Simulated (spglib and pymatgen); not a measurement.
Rb2GeSe3: a form to analyse

```yaml
crystal:
  lattice:
    - [6.99489, -3.60239, 0.00000]
    - [6.99489, 3.60239, 0.00000]
    - [-5.67678, 0.00000, 8.31795]
  atoms:
    - { symbol: Rb, position: [0.18883, 0.18883, 0.81905] }
    - { symbol: Rb, position: [0.81117, 0.81117, 0.18095] }
    - { symbol: Rb, position: [0.41245, 0.41245, 0.62916] }
    - { symbol: Rb, position: [0.58755, 0.58755, 0.37084] }
    - { symbol: Ge, position: [0.11956, 0.11956, 0.18490] }
    - { symbol: Ge, position: [0.88044, 0.88044, 0.81510] }
    - { symbol: Se, position: [0.70111, 0.70111, 0.77526] }
    - { symbol: Se, position: [0.29889, 0.29889, 0.22474] }
    - { symbol: Se, position: [0.24824, 0.75176, 0.00000] }
    - { symbol: Se, position: [0.75176, 0.24824, 0.00000] }
    - { symbol: Se, position: [0.11239, 0.11239, 0.40765] }
    - { symbol: Se, position: [0.88761, 0.88761, 0.59235] }
```

**Question.** Give the reciprocal lattice vectors (with 2π) and the volume of the Brillouin zone.

**Answer.** rows in 1/Å:
```
 0.4491  -0.8721   0.3065
 0.4491   0.8721   0.3065
 0.0000   0.0000   0.7554
```

Zone volume 0.5917 Å⁻³.

**Question.** Reduce the Γ-centred 4×4×3 Monkhorst–Pack mesh by symmetry and time reversal: how many points are left?

**Answer.** 17 of 48.

Coordinates from mp-9794 of the Materials Project (computed, not measured). Worked out with spglib and pymatgen to 0.01 Å.
